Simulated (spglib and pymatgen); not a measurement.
**SrAl2B2O7 structure problem**

```
SrAl2B2O7
1.0
    2.47148     1.42691     8.12569
   -2.47148     1.42691     8.12569
    0.00000    -2.85382     8.12569
Sr Al B O
1 2 2 7
Direct
  0.00000   0.00000   0.00000
  0.43065   0.43065   0.43065
  0.56935   0.56935   0.56935
  0.26468   0.26468   0.26468
  0.73532   0.73532   0.73532
  0.03639   0.48683   0.67526
  0.67526   0.03639   0.48683
  0.48683   0.67526   0.03639
  0.32474   0.51317   0.96361
  0.51317   0.96361   0.32474
  0.96361   0.32474   0.51317
  0.50000   0.50000   0.50000
```

Task: Compute the reciprocal basis b1, b2, b3 (a_i·b_j = 2π δ_ij).

Result: rows in 1/Å:
```
 1.2711   0.7339   0.2577
-1.2711   0.7339   0.2577
 0.0000  -1.4678   0.2577
```

Zone volume 1.443 Å⁻³.

Task: How many irreducible k-points remain of a Γ-centred 8×8×8 mesh, with time reversal?

Result: 65 of 512.

The structure is the DFT-relaxed one (GGA, GGA+U or r2SCAN) of Materials Project entry mp-15939. Analysis: spglib and pymatgen, 0.01 Å.
